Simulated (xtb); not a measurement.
xtb input:

```bash
xtb mol.xyz --gfnff --opt tight --chrg 0 --uhf 0
```
mol.xyz:
```
4

C      0.00796722     0.00263996    -0.47439277
C     -0.01370842    -0.00454233     0.81624189
H      0.90854605     0.29524671    -1.00896672
H     -0.87409882    -0.28383251    -1.04212799
```

### Question
Predict the final energy.

### Answer
-0.66955 Eh (GFN-FF).
